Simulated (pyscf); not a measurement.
`[NH2][GeH3]` + `[BH2][NH2]` → `[BH2][NH][GeH3]` + `[NH3]`, a four-centre exchange (singlet surface; H–N, B–N broken, B–N, H–N formed). Single points on ωB97X-D3(BJ)/def2-SVP structures (PySCF, gas phase). Energies in kJ/mol from the separated reactants.

Small-basis levels: PySCF, no dispersion term, spherical d functions. AM1 to PM7: differences of heats of formation from MOPAC, which are fitted to 298 K values and so differ in kind from electronic energies by zero-point and thermal terms. GFN2-xTB: tblite. Cost: rough CPU time at the saddle relative to B3LYP/6-31G*+LANL2DZ, from one job on a shared machine.

```csv
level,barrier,reaction energy,cost
HF/STO-3G,10.6,-18.0,0.06
BP86/6-31G*+LANL2DZ,(withheld),+4.7,1
PBE/6-31G*+LANL2DZ,18.2,+4.4,1
B3LYP/6-31G*+LANL2DZ,55.3,+3.6,1
PBE/def2-SVP,12.8,+8.3,2
GFN2-xTB,70.6,+20.2,–
AM1,(withheld),-7.5,–
ωB97M-D3(BJ)/def2-TZVP,(withheld),-0.2,–
```

Problem. Some entries are withheld; supply them.

Solution. 
- BP86/6-31G*+LANL2DZ, barrier: 29.0
- AM1, barrier: 94.5
- ωB97M-D3(BJ)/def2-TZVP, barrier: 52.8

Against the last row the barrier runs from -42.3 (HF/STO-3G) to +41.7 kJ/mol (AM1). ωB97M-D3(BJ)/def2-TZVP has limits of its own. On the reactant side the descent ends in an adduct with a B–N contact, 25.4 kJ/mol under the separated species and 74.4 kJ/mol under the saddle at ωB97X-D3(BJ)/def2-TZVP. On the product side the descent ends in an adduct with a B–N contact, 32.1 kJ/mol under the separated species and 84.3 kJ/mol under the saddle at ωB97X-D3(BJ)/def2-TZVP. What is counted as formed (B–N) is already present as a longer contact in the reactant adduct; forming that adduct is a step of its own. What is counted as broken (B–N) persists as a longer contact in the product adduct; parting that adduct is a step of its own. This is the saddle that the search found; another between the same sides may lie lower. In the def2 sets elements up to Kr have no core potential.
